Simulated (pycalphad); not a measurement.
# Effect of Cu content in Al-Mg-Fe-Cu

Source of the numbers: pycalphad with the COST 507 light-alloy database (1999); pressure 1 atm. The data set is of 1999 and partly superseded. The system is extrapolated from its subsystems; higher-order compounds may be missing. Phase fractions are per mole of atoms.

```csv
alloy,liquidus (K),first solid,solidus (K),phases at 690 K
Al-11.28Mg-6.62Fe-0.13Cu (at.%),1297,AL13FE4,728,"fcc 0.68, AL13FE4 0.28, TAU 0.02, ALMG_BETA 0.02"
Al-11.28Mg-6.62Fe-0.26Cu (at.%),1298,AL13FE4,731,"fcc 0.67, AL13FE4 0.28, TAU 0.05"
Al-11.28Mg-6.62Fe-0.38Cu (at.%),1299,AL13FE4,734,"fcc 0.65, AL13FE4 0.28, TAU 0.07"
Al-11.28Mg-6.62Fe-0.51Cu (at.%),1300,AL13FE4,737,"fcc 0.63, AL13FE4 0.28, TAU 0.09"
Al-11.28Mg-6.62Fe-2.04Cu (at.%),1309,AL13FE4,744,"fcc 0.54, AL13FE4 0.28, TAU 0.16, SPHASE 0.02"
```

Database names, with the compositions (at.%) that they take in these runs: AL13FE4: Al 76 Fe 24; TAU: Al 52-56 Mg 39 Cu 4-9; ALMG_BETA: Al 61 Mg 39; SPHASE: Al 50 Mg 25 Cu 25.
